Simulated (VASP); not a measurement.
# What goes wrong when SrCo2P2 is relaxed with a bad input, part 2 of 2

Aim: see how common mistakes in a VASP relaxation show up, on SrCo2P2. The starting structure is a measured crystal structure from the Crystallography Open Database. The first relaxation on each setting starts from this cell expanded by 3 % in volume.

VASP 6.6.1.

Results so far: reference 15.83 Å³ an atom; a k mesh far too coarse 16.25 Å³ an atom.

## Step 4: Relaxation with only the volume free (ISIF = 7)

Level of this step: PBEsol, spin-polarised from an antiferromagnetic start; plane waves and PAW (Sr_sv, Co, P) (VASP).

A slip made on purpose: only the volume free (ISIF = 7). Against step 2 the input has ISIF = 7 (also changed: NELM).

Contents of INCAR:

```
SYSTEM = SrCo2P2
PREC = Accurate
ENCUT = 450
EDIFF = 1E-06
NELM = 60
ISMEAR = 1
SIGMA = 0.15
LREAL = .FALSE.
ALGO = Normal
GGA = PS
NBANDS = 27
ISPIN = 2
MAGMOM = 0 2 -2 0 0
LASPH = .TRUE.
LMAXMIX = 4
LORBIT = 11
LWAVE = .FALSE.
LCHARG = .FALSE.
KPAR = 8
IBRION = 2
NSW = 50
ISIF = 7
EDIFFG = -0.006
```

Contents of POSCAR:

```
SrCo2P2
1.0
    0.0000000000     -3.8315667996      0.0000000000
   -3.8315667996      0.0000000000      0.0000000000
    1.9157833998     -1.9157833998     -5.8624789857
Sr Co P
1 2 2
Direct
    0.0000000000      0.0000000000      0.0000000000
    0.2500000000      0.2500000000      0.5000000000
    0.7500000000      0.7500000000      0.5000000000
    0.6475000000      0.3525000000      0.7050000000
    0.3525000000      0.6475000000      0.2950000000
```

Contents of KPOINTS:

```
Automatic mesh
0
Gamma
8 8 8
0 0 0
```

PAW data sets: Sr_sv, Co and P (PBE family, release 64).

The run is started by

```bash
mpirun -np 8 vasp_std
```

Output:

```text
[banner, memory and clock lines left out]
running    8 mpi-ranks, on    1 nodes
[...]
[... a notice as in an earlier step ...]

 [... a notice as in an earlier step ...]

 LDA part: xc-table for (Slater+PW92), standard interpolation
 POSCAR, INCAR and KPOINTS ok, starting setup
[...]
entering main loop
       N       E                     dE             d eps       ncg     rms          rms(c)
DAV:   1     0.256686535263E+03    0.25669E+03   -0.15584E+04  6372   0.132E+03
DAV:   2    -0.146294053596E+02   -0.27132E+03   -0.26060E+03  6429   0.314E+02
DAV:   3    -0.362755047712E+02   -0.21646E+02   -0.21096E+02  8001   0.989E+01
DAV:   4    -0.372788363905E+02   -0.10033E+01   -0.99640E+00 10576   0.198E+01
[...]
DAV:  15    -0.330864791693E+02    0.21437E-04   -0.10271E-04 10001   0.998E-02    0.463E-02
DAV:  16    -0.330864799986E+02   -0.82933E-06   -0.12862E-05  8716   0.241E-02    0.358E-02
DAV:  17    -0.330864792165E+02    0.78213E-06   -0.16032E-06  4164   0.169E-02
   1 F= -.33086479E+02 E0= -.33080641E+02  d E =-.330865E+02  mag=    -0.0000
[... from here on, the cycles between the ionic steps are left out ...]
   2 F= -.33208671E+02 E0= -.33204910E+02  d E =-.122192E+00  mag=    -0.0000
   5 F= -.33330907E+02 E0= -.33325922E+02  d E =-.369844E-05  mag=     0.0000
   9 F= -.33330918E+02 E0= -.33325932E+02  d E =0.391788E-07  mag=    -0.0000
  13 F= -.33330919E+02 E0= -.33325932E+02  d E =-.399321E-06  mag=     0.0000
  17 F= -.33330921E+02 E0= -.33325930E+02  d E =-.327010E-05  mag=     0.0000
  21 F= -.33330922E+02 E0= -.33325941E+02  d E =-.437805E-05  mag=     0.0000
  25 F= -.33330924E+02 E0= -.33325937E+02  d E =-.141964E-05  mag=    -0.0000
  29 F= -.33330926E+02 E0= -.33325938E+02  d E =-.315443E-05  mag=     0.0000
  33 F= -.33330928E+02 E0= -.33325939E+02  d E =-.174218E-05  mag=     0.0000
  37 F= -.33330929E+02 E0= -.33325944E+02  d E =-.259004E-05  mag=    -0.0000
  41 F= -.33330930E+02 E0= -.33325942E+02  d E =-.895379E-06  mag=    -0.0000
  45 F= -.33330932E+02 E0= -.33325944E+02  d E =-.991771E-06  mag=     0.0000
  49 F= -.33330934E+02 E0= -.33325945E+02  d E =-.266132E-05  mag=    -0.0000
  50 F= -.33330934E+02 E0= -.33325951E+02  d E =-.212316E-05  mag=     0.0000
[...]
opt :   0.0160  next Energy=   -33.330934 (dE=-0.266E-05)
```

Wall time 3.4 min (8 MPI ranks of Intel Xeon 6975P-C (Granite Rapids), shared host); peak memory 3.1 GiB.

Parts of OUTCAR (step 4):

```text
  Total       -0.3440492     -0.3440492      0.4836663      0.0000000      0.0000000      0.0000000
  in kB       -7.0019418     -7.0019418      9.8433690      0.0000000      0.0000000      0.0000000
  external PRESSURE =      -1.3868382 kB  Pullay stress =       0.0000000 kB

 POSITION                                       TOTAL-FORCE (eV/Angst)
 -----------------------------------------------------------------------------------
      0.00000      0.00000      0.00000        -0.000000     -0.000000      0.000000
      0.00000     -1.85968     -2.84541        -0.000000     -0.000000      0.000000
     -1.85968     -3.71937     -2.84541         0.000000      0.000000     -0.000000
      0.00000     -3.71937     -4.01202         0.000000     -0.000000      0.117224
     -1.85968     -1.85968     -1.67879        -0.000000      0.000000     -0.117224
 -----------------------------------------------------------------------------------
    total drift:                               -0.000000     -0.000000     -0.000000

  FREE ENERGIE OF THE ION-ELECTRON SYSTEM (eV)
  ---------------------------------------------------
  free  energy   TOTEN  =       -33.3309335319 eV

  energy  without entropy=      -33.3159871732  energy(sigma->0) =      -33.32595141

 magnetization (x)
# of ion       s       p       d       tot
------------------------------------------
    1        0.000   0.000   0.000   0.000
    2       -0.000   0.000  -0.000  -0.000
    3        0.000  -0.000   0.000   0.000
    4        0.000   0.000   0.000   0.000
    5        0.000   0.000   0.000   0.000
--------------------------------------------------
tot          0.000   0.000   0.000   0.000

[... 1 part as in an earlier step ...]

[... 2 further parts left out ...]
[key lines of the parts left out:]
E-fermi :   7.6597
```

With only the volume free, forces and the rest of the stress can never meet EDIFFG, so the run used up its 50 ionic steps.

## Step 5: Relaxation with a loose energy criterion for the relaxation

A slip made on purpose: a loose energy criterion for the relaxation. Against step 2 the input has EDIFFG = 0.1 (also changed: NELM).

Changes to INCAR since step 4:

```diff
@@ -21,3 +21,3 @@
 NSW = 50
-ISIF = 7
-EDIFFG = -0.006
+ISIF = 3
+EDIFFG = 0.1
```

POSCAR is that of step 4.

KPOINTS is that of step 4.

The run is started by

```bash
mpirun -np 8 vasp_std
```

Output:

```text
[... set-up lines as in an earlier step ...]
 entering main loop
       N       E                     dE             d eps       ncg     rms          rms(c)
[... 17 cycles as in an earlier step ...]
   1 F= -.33086479E+02 E0= -.33080641E+02  d E =-.330865E+02  mag=    -0.0000
[...]
N       E                     dE             d eps       ncg     rms          rms(c)
DAV:   1    -0.428657922213E+02   -0.97793E+01   -0.14391E+02  7064   0.128E+02    0.351E+01
DAV:   2    -0.573308405500E+02   -0.14465E+02   -0.16498E+02  7967   0.182E+02    0.420E+01
DAV:   3    -0.327138010247E+02    0.24617E+02   -0.70526E+01  7859   0.133E+02    0.952E+00
DAV:   4    -0.333266160958E+02   -0.61282E+00   -0.11014E+01  7627   0.156E+01    0.583E+00
[...]
DAV:  10    -0.331160458538E+02    0.14193E-03   -0.51250E-04 11486   0.217E-01    0.729E-02
DAV:  11    -0.331160335349E+02    0.12319E-04   -0.65942E-05  9849   0.566E-02    0.220E-02
DAV:  12    -0.331160326830E+02    0.85191E-06   -0.62081E-06  8171   0.184E-02
   2 F= -.33116033E+02 E0= -.33111513E+02  d E =-.295535E-01  mag=    -0.0000
 trial-energy change:   -0.029553  1 .order    0.055166   -0.849809    0.960142
 step:   0.5393(harm=  0.4695)  dis= 0.02515  next Energy=   -33.328918 (dE=-0.242E+00)
[...]
N       E                     dE             d eps       ncg     rms          rms(c)
DAV:   1    -0.355674168493E+02   -0.24514E+01   -0.31001E+01  6811   0.641E+01    0.138E+01
DAV:   2    -0.424524511080E+02   -0.68850E+01   -0.76469E+01  8546   0.105E+02    0.258E+01
DAV:   3    -0.333216547052E+02    0.91308E+01   -0.23979E+01  9191   0.621E+01    0.389E+00
DAV:   4    -0.334052341761E+02   -0.83579E-01   -0.19012E+00  7518   0.659E+00    0.404E+00
[...]
DAV:  10    -0.333342039026E+02    0.15570E-04   -0.11809E-04  9036   0.792E-02    0.353E-02
DAV:  11    -0.333342014104E+02    0.24922E-05   -0.19240E-05  8629   0.282E-02    0.180E-02
DAV:  12    -0.333342006615E+02    0.74885E-06   -0.45347E-06  8362   0.152E-02
   3 F= -.33334201E+02 E0= -.33328841E+02  d E =-.247721E+00  mag=     0.0000
[...]
reached required accuracy - stopping structural energy minimisation
```

Wall time 49 s (8 MPI ranks); peak memory 3 GiB.

Parts of OUTCAR (step 5):

```text
  Total       -0.2557158     -0.2557158      0.3711477      0.0000000      0.0000000      0.0000000
  in kB       -5.1581688     -5.1581688      7.4866020      0.0000000      0.0000000      0.0000000
  external PRESSURE =      -0.9432452 kB  Pullay stress =       0.0000000 kB

 POSITION                                       TOTAL-FORCE (eV/Angst)
 -----------------------------------------------------------------------------------
      1.86017     -1.86017     -5.73861        -0.000000      0.000000      0.000000
      0.00000     -1.86017     -2.86931         0.000000      0.000000      0.000000
     -1.86017     -3.72034     -2.86931        -0.000000     -0.000000      0.000000
      0.00000     -3.72034     -4.02196         0.000000     -0.000000     -0.120915
     -1.86017     -1.86017     -1.71665        -0.000000      0.000000      0.120915
 -----------------------------------------------------------------------------------
    total drift:                               -0.000000     -0.000000     -0.000000

  FREE ENERGIE OF THE ION-ELECTRON SYSTEM (eV)
  ---------------------------------------------------
  free  energy   TOTEN  =       -33.3342006615 eV

  energy  without entropy=      -33.3181218416  energy(sigma->0) =      -33.32884105

[... 3 parts as in an earlier step ...]

[... 2 further parts left out ...]
[key lines of the parts left out:]
E-fermi :   7.5939
```

With a loose energy criterion for the relaxation the cell ends at 15.886 Å³ an atom, +0.35 % from the reference, a by +1.2 % and c by -2.0 %.

## Step 6: Relaxation with a functional's name that the tag doesn't take

A slip made on purpose: a functional's name that the tag doesn't take. Against step 2 the input has GGA = PBESOL (also changed: NELM).

Changes to INCAR since step 5:

```diff
@@ -9,3 +9,3 @@
 ALGO = Normal
-GGA = PS
+GGA = PBESOL
 NBANDS = 27
@@ -22,2 +22,2 @@
 ISIF = 3
-EDIFFG = 0.1
+EDIFFG = -0.006
```

POSCAR is that of step 5.

KPOINTS is that of step 5.

The run is started by

```bash
mpirun -np 8 vasp_std
```

Output:

```text
[banner, memory and clock lines left out]
running    8 mpi-ranks, on    1 nodes
[...]
|                                                                             |
|           W    W    AA    RRRRR   N    N  II  N    N   GGGG   !!!           |
|           W    W   A  A   R    R  NN   N  II  NN   N  G    G  !!!           |
|           W    W  A    A  R    R  N N  N  II  N N  N  G       !!!           |
|           W WW W  AAAAAA  RRRRR   N  N N  II  N  N N  G  GGG   !            |
|           WW  WW  A    A  R   R   N   NN  II  N   NN  G    G                |
|           W    W  A    A  R    R  N    N  II  N    N   GGGG   !!!           |
|                                                                             |
|     For optimal performance we recommend to set                             |
|       NCORE = 2 up to number-of-cores-per-socket                            |
|     NCORE specifies how many cores store one orbital (NPAR=cpu/NCORE).      |
|     This setting can greatly improve the performance of VASP for DFT.       |
[...]
|     calculations (for HF NCORE is supported but not extensively tested      |
|     yet).                                                                   |
|                                                                             |

|                                                                             |
|     EEEEEEE  RRRRRR   RRRRRR   OOOOOOO  RRRRRR      ###     ###     ###     |
|     E        R     R  R     R  O     O  R     R     ###     ###     ###     |
|     E        R     R  R     R  O     O  R     R     ###     ###     ###     |
|     EEEEE    RRRRRR   RRRRRR   O     O  RRRRRR       #       #       #      |
|     E        R   R    R   R    O     O  R   R                               |
|     E        R    R   R    R   O     O  R    R      ###     ###     ###     |
|     EEEEEEE  R     R  R     R  OOOOOOO  R     R     ###     ###     ###     |
|                                                                             |
|     Error: One of the selected functionals does not exist.                  |
|                                                                             |
|       ---->  I REFUSE TO CONTINUE WITH THIS SICK JOB ... BYE!!! <----       |
|                                                                             |

1
1
1
1
1
1
1
1
```

Run time: 5.6 s. Hardware: 8 MPI ranks.

VASP stopped with this message: “Error: One of the selected functionals does not exist”.

## Step 7: Relaxation with spin polarisation switched off

A slip made on purpose: spin polarisation switched off. Against step 2 the input has no ISPIN and no MAGMOM (also changed: NBANDS and LMAXMIX). This run starts from the cell of an earlier relaxation, which isn't shown; the restart sets up the plane waves anew.

Contents of INCAR:

```
SYSTEM = SrCo2P2
PREC = Accurate
ENCUT = 450
EDIFF = 1E-06
NELM = 100
ISMEAR = 1
SIGMA = 0.15
LREAL = .FALSE.
ALGO = Normal
GGA = PS
NBANDS = 25
LASPH = .TRUE.
LORBIT = 11
LWAVE = .FALSE.
LCHARG = .FALSE.
KPAR = 8
IBRION = 2
NSW = 50
ISIF = 3
EDIFFG = -0.006
```

Contents of POSCAR:

```
SrCo2P2
1.0
    0.0000000000     -3.6771087263      0.0000000000
   -3.6771087263      0.0000000000      0.0000000000
    1.8385543632     -1.8385543632     -5.8582785675
Sr Co P
1 2 2
Direct
    0.0000000000      0.0000000000      0.0000000000
    0.2500000000      0.2500000000      0.5000000000
    0.7500000000      0.7500000000      0.5000000000
    0.6483303305      0.3516696695      0.7033393389
    0.3516696695      0.6483303305      0.2966606611
```

KPOINTS is that of step 6.

The run is started by

```bash
mpirun -np 8 vasp_std
```

Output:

```text
[... set-up lines as in an earlier step ...]
 entering main loop
       N       E                     dE             d eps       ncg     rms          rms(c)
DAV:   1     0.267767613841E+03    0.26777E+03   -0.16014E+04  2950   0.146E+03
DAV:   2    -0.133782698265E+02   -0.28115E+03   -0.27228E+03  2969   0.341E+02
DAV:   3    -0.367524545882E+02   -0.23374E+02   -0.22876E+02  3796   0.109E+02
DAV:   4    -0.378035282193E+02   -0.10511E+01   -0.10431E+01  4795   0.220E+01
[...]
DAV:  15    -0.333410005801E+02    0.15098E-04   -0.28488E-05  3786   0.335E-02    0.211E-02
DAV:  16    -0.333409989265E+02    0.16536E-05   -0.11568E-05  4450   0.246E-02    0.662E-03
DAV:  17    -0.333409988850E+02    0.41514E-07   -0.68765E-07  2044   0.605E-03
   1 F= -.33340999E+02 E0= -.33338048E+02  d E =-.333410E+02
[... from here on, the cycles between the ionic steps are left out ...]
   2 F= -.33340990E+02 E0= -.33338076E+02  d E =0.873827E-05
   3 F= -.33341011E+02 E0= -.33338074E+02  d E =-.117568E-04
   4 F= -.33341011E+02 E0= -.33338076E+02  d E =-.116824E-04
   5 F= -.33341005E+02 E0= -.33338089E+02  d E =-.608078E-05
   6 F= -.33340999E+02 E0= -.33338084E+02  d E =0.228122E-06
   7 F= -.33341000E+02 E0= -.33338079E+02  d E =-.124833E-05
   8 F= -.33341003E+02 E0= -.33338077E+02  d E =-.458277E-05
   9 F= -.33341005E+02 E0= -.33338078E+02  d E =-.583653E-05
  10 F= -.33340990E+02 E0= -.33338076E+02  d E =0.151407E-04
  11 F= -.33341014E+02 E0= -.33338098E+02  d E =-.945683E-05
  12 F= -.33341013E+02 E0= -.33338093E+02  d E =-.813690E-05
  13 F= -.33341014E+02 E0= -.33338100E+02  d E =-.893993E-05
  14 F= -.33341013E+02 E0= -.33338084E+02  d E =-.865817E-05
  15 F= -.33341013E+02 E0= -.33338093E+02  d E =-.858815E-05
  16 F= -.33341016E+02 E0= -.33338114E+02  d E =-.312639E-05
 trial-energy change:   -0.000003  1 .order   -0.000005   -0.000005   -0.000004
 step:   2.3692(harm=  2.3692)  dis= 0.00097  next Energy=   -33.341022 (dE=-0.847E-05)
 reached required accuracy - stopping structural energy minimisation
```

The job ended after 54 s (8 MPI ranks; peak memory 2.3 GiB; 7.1 min of CPU time).

Parts of OUTCAR (step 7):

```text
  Total       -0.0147232     -0.0147232     -0.0115834      0.0000000     -0.0000000      0.0000000
  in kB       -0.2980581     -0.2980581     -0.2344947      0.0000000     -0.0000000      0.0000000
  external PRESSURE =      -0.2768703 kB  Pullay stress =       0.0000000 kB

 POSITION                                       TOTAL-FORCE (eV/Angst)
 -----------------------------------------------------------------------------------
     -3.67593     -3.67593     -0.00000         0.000000      0.000000      0.000000
      0.00000     -1.83797     -2.92851         0.000000     -0.000000     -0.000000
     -1.83797     -3.67593     -2.92851        -0.000000     -0.000000      0.000000
     -0.00000     -3.67593     -4.12007         0.000000     -0.000000     -0.004348
     -1.83797     -1.83797     -1.73695        -0.000000      0.000000      0.004348
 -----------------------------------------------------------------------------------
    total drift:                               -0.000000     -0.000000     -0.000000

  FREE ENERGIE OF THE ION-ELECTRON SYSTEM (eV)
  ---------------------------------------------------
  free  energy   TOTEN  =       -33.3410164361 eV

  energy  without entropy=      -33.3323089140  energy(sigma->0) =      -33.33811393

[... 1 part as in an earlier step ...]

[... 3 further parts left out ...]
[key lines of the parts left out:]
E-fermi :   7.6152
```

With spin polarisation switched off the cell ends at 15.829 Å³ an atom, -0.01 % from the reference.

## Step 8: The runs compared

```
                                          run            ended  volume (Å³/atom)  change (%)  pressure left (GPa)  core minutes
                                    reference        converged             15.83           -                -0.02          42.9
                      a k mesh far too coarse        converged            16.253        2.67                -0.03          6.93
              only the volume free (ISIF = 7)    not converged                 -           -                    -          26.9
  a loose energy criterion for the relaxation        converged            15.886        0.35                -0.09          6.53
a functional's name that the tag doesn't take  stopped by VASP                 -           -                    -         0.747
               spin polarisation switched off        converged            15.829       -0.01                -0.03          15.7
```

Core minutes are wall time times ranks, summed over the relaxations behind a row (those for a bulk modulus apart), on shared hosts.

## Step 9: Summary of results

| Item | Value |
| --- | --- |
| volume of the reference | 15.83 Å³/atom |
| volume against the reference, a k mesh far too coarse | +2.67 % |
| volume against the reference, a loose energy criterion for the relaxation | +0.35 % |
| volume against the reference, spin polarisation switched off | -0.01 % |
| run with only the volume free (ISIF = 7) | not converged |
| run with a functional's name that the tag doesn't take | stopped by VASP |

VASP stopped by itself in the run with a functional's name that the tag doesn't take. The run with only the volume free (ISIF = 7) didn't converge. Finished, but with signs in the output that stand out against the reference: a k mesh far too coarse, with the volume changed by +2.7 %, a by +11.0 % and c by -16.7 % (signs: -5.0 GPa at the first ionic step (of the first relaxations, not shown; reference: -9.4 GPa)); a loose energy criterion for the relaxation, with the volume changed by +0.4 %, a by +1.2 % and c by -2.0 % (signs: a stress of up to 0.7 GPa and forces of up to 0.12 eV/Å). Little came of spin polarisation switched off in this material. The reference holds hardly any moment itself, so leaving spin out changes little against it; other magnetic starts weren't tried. The reference was restarted once and some of the runs with a slip weren't, so their cells may not have settled fully. Further runs on this material are not shown.

[Lines on the potential files, build, host, timing and source positions are cut from VASP's logs without a mark.]

[Logs are printed without paths, hosts, clocks, repeated set-up lines and the standing remarks that a program may print on its own settings, such as how far it seeks lower states.]

[Hosts, paths, dates, database ids (printed as entryN), source tags and the programs' standing remarks are cut or masked in the printed files.]
